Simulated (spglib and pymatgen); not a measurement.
```cif
data_Ce2I2Si2
_chemical_formula_sum 'Ce2 Si2 I2'
_space_group_name_H-M_alt 'P-3m1'
_space_group_IT_number 164
_space_group_name_Hall '-P 3 2"'
_cell_length_a 4.19767
_cell_length_b 4.19767
_cell_length_c 12.16840
_cell_angle_alpha 90.000
_cell_angle_beta 90.000
_cell_angle_gamma 120.000
loop_
_atom_site_label
_atom_site_type_symbol
_atom_site_symmetry_multiplicity
_atom_site_Wyckoff_symbol
_atom_site_fract_x
_atom_site_fract_y
_atom_site_fract_z
_atom_site_occupancy
Ce1 Ce 2 c 0.00000 0.00000 0.16476 1
Si1 Si 2 d 0.66667 0.33333 0.00509 1
I1 I 2 d 0.33333 0.66667 0.34240 1
```

Problem. How many optical modes are there at Γ, of which symmetry, and which show in IR and Raman spectra?

Solution. Point group -3m, 6 atoms in the primitive cell, 18 modes. Γ = 3A1g + 3Eg + 3A2u + 3Eu. Acoustic: A2u + Eu. IR active: 2A2u + 2Eu. Raman active: 3A1g + 3Eg. Silent: none. (Labels as in phonopy's character tables, standard setting.)

Problem. Can this crystal be polar, piezoelectric or chiral, and how many independent tensor components has it?

Solution. 
```
Quantity                                                                                              Result
------------------------  ----------------------------------------------------------------------------------
Point group                                                                                              -3m
Centre of inversion                                                                                      yes
Chiral (Sohncke) group                                                                                    no
Spontaneous polarisation                                                                           forbidden
Dielectric tensor                                                      2 independent; non-zero ε11, ε22, ε33
Piezoelectric tensor                                                                                all zero
Elastic tensor            6 independent; non-zero C11, C12, C13, C14, C22, C23, C24, C33, C44, C55, C56, C66
```

(Cartesian frame: a along x, b in the xy plane; Voigt indices.)

Structure: Materials Project mp-29535, relaxed with DFT. Worked out with spglib and pymatgen to 0.01 Å.
